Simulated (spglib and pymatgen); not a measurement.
**LiFeF3 in Cc**

Space group Cc (No. 9); a = 9.1348 Å, b = 5.2360 Å, c = 5.5866 Å, α = 90.00°, β = 122.11°, γ = 90.00°

```
atom  site  symmetry       x       y       z
----  ----  --------  ------  ------  ------
Li      4a         1  0.4497  0.2451  0.0987
Fe      4a         1  0.2407  0.2499  0.4726
F       4a         1  0.4903  0.0950  0.7674
F       4a         1  0.1808  0.1046  0.7560
F       4a         1  0.3405  0.4308  0.2700
```

Problem. What layers does a cut along (110) meet, and what is the surface unit cell?

Solution. Surface mesh 5.265 Å × 5.587 Å, angle 117.5°, area 26.10 Å². The stacking repeats (up to a lateral shift) every 4.336 Å. Layers (atoms within 0.1 Å grouped), per mesh:

```json
[
 {"layer": "1", "height (Å)": "0.00", "atoms": "F", "formal charge": "-1", "gap to next (Å)": "0.35"},
 {"layer": "2", "height (Å)": "0.35", "atoms": "Fe", "formal charge": "+2", "gap to next (Å)": "0.37"},
 {"layer": "3", "height (Å)": "0.72", "atoms": "F", "formal charge": "-1", "gap to next (Å)": "0.56"},
 {"layer": "4", "height (Å)": "1.28", "atoms": "Li", "formal charge": "+1", "gap to next (Å)": "0.35"},
 {"layer": "5", "height (Å)": "1.63", "atoms": "F", "formal charge": "-1", "gap to next (Å)": "0.48"},
 {"layer": "6", "height (Å)": "2.11", "atoms": "F", "formal charge": "-1", "gap to next (Å)": "0.41"},
 {"layer": "7", "height (Å)": "2.52", "atoms": "Fe", "formal charge": "+2", "gap to next (Å)": "0.41"},
 {"layer": "8", "height (Å)": "2.93", "atoms": "F", "formal charge": "-1", "gap to next (Å)": "0.48"},
 {"layer": "9", "height (Å)": "3.40", "atoms": "Li", "formal charge": "+1", "gap to next (Å)": "0.33"},
 {"layer": "10", "height (Å)": "3.74", "atoms": "F", "formal charge": "-1", "gap to next (Å)": "0.60"}
]
```

With formal charges Li +1, Fe +2, F -1: every repeat unit of whole layers carries a dipole, Tasker type III (polar); the ideal cut needs charge compensation.

The structure is the DFT-relaxed one (GGA, GGA+U or r2SCAN) of Materials Project entry mp-761166. Analysis: spglib and pymatgen, 0.01 Å.
